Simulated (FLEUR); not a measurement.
A self-consistent single point of Al2Au (Fm-3m, 3 atoms in the cell) with FLEUR.

Method of the run: PBE, all-electron FLAPW (FLEUR), scalar-relativistic valence with spin-orbit coupling in second variation in FLEUR.

```xyz
3
Lattice="0.0000 3.0432 3.0432 3.0432 0.0000 3.0432 3.0432 3.0432 0.0000" Properties=species:S:1:pos:R:3 pbc="T T T"
Al     1.5216     1.5216     1.5216
Al     4.5648     4.5648     4.5648
Au     0.0000     0.0000     0.0000
```

Reference input (self-consistent single point, DFT, PBE, all-electron FLAPW (FLEUR), scalar-relativistic valence): Kmax = 4.5 1/bohr; GmaxXC = 22.5 1/bohr; xcFunctional = pbe; jspins = 1; l_soc = F; mode = hist; fermiSmearingEnergy = 0.00367493 Htr; mesh (inpgen div1-3) = 9 9 9; inpgen gamma flag = false; Gmax = 22.5 1/bohr; numbands = 0; maxIterBroyd = 25. This run's input differs from it in these lines:

```diff
@@ -16,2 +16,3 @@
 &kpt div1=9 div2=9 div3=9 /
+&soc 0.0 0.0 /
 &end /
@@ -29,5 +30,5 @@
       <magnetism jspins="1"/>
-      <soc l_soc="F" theta="0.0" phi="0.0" spav="F"/>
+      <soc l_soc="T" theta="0.0" phi="0.0" spav="F"/>
       <expertModes spex="0" secvar="F"/>
-      <geometryOptimization l_f="T" forcealpha="1.0" forcemix="BFGS" epsdisp="0.00001" epsforce="0.00001"/>
+      <geometryOptimization l_f="F" forcealpha="1.0" forcemix="BFGS" epsdisp="0.00001" epsforce="0.00001"/>
       <ldaU l_linMix="F" mixParam="0.05" spinf="1.0"/>
```

Log, with long lists cut:

```
 Iteration:     1   Distance:      15.51978017 me/bohr^3
 Iteration:     2   Distance:      12.88848487 me/bohr^3
 Iteration:     3   Distance:       5.26722802 me/bohr^3
 Iteration:     4   Distance:       4.58814017 me/bohr^3
 Iteration:     5   Distance:       1.60490118 me/bohr^3
   [... 14 lines left out ...]
 Iteration:    20   Distance:       0.00001825 me/bohr^3
 Iteration:    21   Distance:       0.00001145 me/bohr^3
 Iteration:    22   Distance:       0.00002397 me/bohr^3
 Iteration:    23   Distance:       0.00000382 me/bohr^3
 Run finished successfully
 Stop message:
   all done

[file out, last iteration]
             iter=     23
[...]
          total density-effective poten   -3.4355026180E+04
          total charge density-energy d   -4.0277921027E+02
 Updated energy parameters for spin:           1
[...]
 fermi energy and band-weighting factors:
   [... 13 lines left out ...]

[...]
FERMIE:
          first approx. to ef    (T=0)  :   0.319753 htr   (energy of the highest occ. eigenvalue)
          number of occ. states  (T=0)  :       4299
          first approx. to seigv (T=0)  :-109.962007 htr
          sum of weights of occ. states :  41.004115
          sum of semicore charge        :   0.000000 e
FERHIS:  Fermi-Energy by histogram:
          bandgap                     :   0.000000 htr
   [... lines left out ...]
          charge neutrality (T=0)     :   0.008230    (zero if the highest occ. eigenvalue is "entirely" occupied)
     EF_NEWTON:  Adjust Fermi-Energy by Newton-Method.
 Direct bandgap for spin            1 :    7.5994102714554423E-003  Htr
 ---->    free energy=                    -19533.6564503585 htr
   [... lines left out ...]
 TOTAL FORCE FOR ATOM TYPE=  2  X=  0.000   Y=  0.000   Z=  0.000
                       FX_TOT= 0.000000 FY_TOT= 0.000000 FZ_TOT= 0.000000
No new postions, force convergence required= 0.00001; max force distance= 0.00000
---->    distance of charge densities for spin  1                 it=   23:     0.000004 me/bohr**3
GENERALIZED ANDERSON MIXING: alpha=   0.05000 History-length=22
     ******* it= 23  is completed********
```

The run converged in 23 iterations. 

The starting cell comes from a database of computed structures (which also holds hypothetical and non-ambient phases and stackings), without a prior relaxation at this level. Its lattice was rescaled by a random factor within 2.5 % of one. Values depend on the basis (sphere radii, cutoffs, local orbitals), which need not be converged. The log's line on a gap gives a spacing of levels on this mesh, which the program prints for metals too.

Cost on one core of a shared machine: roughly 6 min.
